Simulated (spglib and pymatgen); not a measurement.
Total pair distribution g(r) of the ideal crystal, all pairs weighted alike, broadened by a Gaussian of σ = 0.08 Å:

(r (Å), g(r)): (2.3, 0.00); (2.4, 0.07); (2.5, 0.93); (2.6, 3.24); (2.7, 5.00); (2.8, 4.52); (2.9, 2.65); (3.0, 0.90); (3.1, 0.41); (3.2, 0.96); (3.3, 0.75); (3.4, 0.14); (3.5, 0.01); (3.6, 0.00); (3.7, 0.07); (3.8, 0.57); (3.9, 1.00); (4.0, 0.39); (4.1, 0.23); (4.2, 0.48); (4.3, 0.59); (4.4, 0.97); (4.5, 1.49); (4.6, 1.91); (4.7, 1.72); (4.8, 1.55); (4.9, 1.66); (5.0, 1.59); (5.1, 1.36); (5.2, 1.09); (5.3, 0.95); (5.4, 1.26); (5.5, 1.36); (5.6, 0.70); (5.7, 0.53); (5.8, 0.37); (5.9, 0.37); (6.0, 0.37)

Pick the candidate that matches the pair distribution.
A. EuAl3Si, I4mm (No. 107), a = b = 4.3452 Å, c = 10.8607 Å, α = β = γ = 90.00°
B. DyAlSi, I4₁md (No. 109), a = b = 4.0951 Å, c = 14.4958 Å, α = β = γ = 90.00°
C. K3LiSi4, Pnma (No. 62), a = 7.6738 Å, b = 9.7898 Å, c = 12.2952 Å, α = β = γ = 90.00°
D. Li12Al3Si4, I-43d (No. 220), a = b = c = 10.5205 Å, α = β = γ = 90.00°

D, Li12Al3Si4, I-43d (No. 220), a = b = c = 10.5205 Å, α = β = γ = 90.00°

Other candidates: DyAlSi, DFT-relaxed, Materials Project mp-1225273; K3LiSi4, DFT-relaxed, Materials Project mp-28316; EuAl3Si, DFT-relaxed, Materials Project mp-1225249.

Coordinates from mp-14378 of the Materials Project (computed, not measured). Worked out with spglib and pymatgen to 0.01 Å.
